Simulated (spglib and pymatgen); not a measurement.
```yaml
crystal:
  lattice:
    - [-2.15022, 2.15022, 9.63168]
    - [2.15022, -2.15022, 9.63168]
    - [2.15022, 2.15022, -9.63168]
  atoms:
    - { symbol: Ce, position: [0.37281, 0.37281, 0.00000] }
    - { symbol: Ce, position: [0.62719, 0.62719, 0.00000] }
    - { symbol: P, position: [0.07039, 0.07039, 0.00000] }
    - { symbol: P, position: [0.92961, 0.92961, 0.00000] }
    - { symbol: P, position: [0.75000, 0.25000, 0.50000] }
    - { symbol: P, position: [0.25000, 0.75000, 0.50000] }
    - { symbol: Pt, position: [0.19283, 0.19283, 0.00000] }
    - { symbol: Pt, position: [0.80717, 0.80717, 0.00000] }
    - { symbol: Pt, position: [0.50000, 0.00000, 0.50000] }
    - { symbol: Pt, position: [0.00000, 0.50000, 0.50000] }
```

Problem. Give it as an XYZ file.

Solution. 
```xyz
10
Lattice="-2.1502 2.1502 9.6317 2.1502 -2.1502 9.6317 2.1502 2.1502 -9.6317" Properties=species:S:1:pos:R:3 pbc="T T T"
Ce     0.0000     0.0000     7.1816
Ce     0.0000     0.0000    12.0818
P      0.0000     0.0000     1.3559
P      0.0000     0.0000    17.9074
P      0.0000     2.1502     4.8158
P      2.1502     0.0000     4.8158
Pt     0.0000     0.0000     3.7146
Pt     0.0000     0.0000    15.5488
Pt     0.0000     2.1502     0.0000
Pt     2.1502     0.0000     0.0000
```

Coordinates from mp-1205866 of the Materials Project (computed, not measured). Worked out with spglib and pymatgen to 0.01 Å.
